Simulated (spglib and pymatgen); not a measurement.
Space group P-1 (No. 2); a = 5.0432 Å, b = 5.4640 Å, c = 8.7366 Å, α = 74.41°, β = 89.90°, γ = 63.15°

```tsv
atom	site	symmetry	x	y	z
Ca	1e	-1	0.5000	0.5000	0.0000
Cr	2i	1	0.7479	0.0182	0.7244
F	2i	1	0.5017	0.2315	0.5506
F	2i	1	0.9968	0.2169	0.0846
F	2i	1	0.0832	0.7646	0.2936
F	2i	1	0.4367	0.2055	0.2193
F	2i	1	0.0107	0.2176	0.3697
F	2i	1	0.5010	0.7757	0.1531
```

Problem. Expand the sites to the full conventional cell.

Solution. 15 atoms, in fractional coordinates:

```tsv
atom	x	y	z
Ca	0.5000	0.5000	0.0000
Cr	0.2521	0.9818	0.2756
Cr	0.7479	0.0182	0.7244
F	0.4983	0.7685	0.4494
F	0.5017	0.2315	0.5506
F	0.0032	0.7831	0.9154
F	0.9968	0.2169	0.0846
F	0.0832	0.7646	0.2936
F	0.9168	0.2354	0.7064
F	0.4367	0.2055	0.2193
F	0.5633	0.7945	0.7807
F	0.0107	0.2176	0.3697
F	0.9893	0.7824	0.6303
F	0.4990	0.2243	0.8469
F	0.5010	0.7757	0.1531
```

The structure is the DFT-relaxed one (GGA, GGA+U or r2SCAN) of Materials Project entry mp-1932798. Analysis: spglib and pymatgen, 0.01 Å.
